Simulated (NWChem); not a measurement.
# CH6F2Si2; SMILES [C@@H](F)([SiH3])[SiH2]F

```xyz
11

F     -0.8619     1.7100    -0.7457
Si     0.1954     1.3693     0.4443
C      0.6316    -0.4655     0.3832
F      1.6142    -0.6900    -0.5847
Si    -0.8329    -1.6343     0.0207
H     -0.4740     1.6665     1.7414
H      1.4132     2.1961     0.2362
H      1.0486    -0.7359     1.3745
H     -0.3673    -3.0472     0.1303
H     -1.9010    -1.3739     1.0333
H     -1.3545    -1.3815    -1.3506
```
Atoms are numbered in this order, from 1.

Results from NWChem. All runs use the structure optimised with PBE0/def2-SVP.

Q: Taking Hartree-Fock/pcseg-2 as the yardstick, which of these has the fewest basis functions while keeping “dipole (D)” within 0.1 D of it: Hartree-Fock/pcseg-1; Hartree-Fock/STO-3G; Hartree-Fock/aug-pcseg-1; Hartree-Fock/def2-SVP?

A: Hartree-Fock/def2-SVP.
| level | basis functions | dipole (D) | relative time (rough) |
|---|---|---|---|
| Hartree-Fock/STO-3G | 39 | 1.52 | 1 |
| Hartree-Fock/pcseg-1 | 108 | 2.70 | 5 |
| Hartree-Fock/def2-SVP | 108 | 2.44 | 4 |
| Hartree-Fock/aug-pcseg-1 | 177 | 2.32 | 10 |
| Hartree-Fock/pcseg-2 | 242 | 2.40 | 30 |

The yardstick is one finite set, not the basis-set limit.
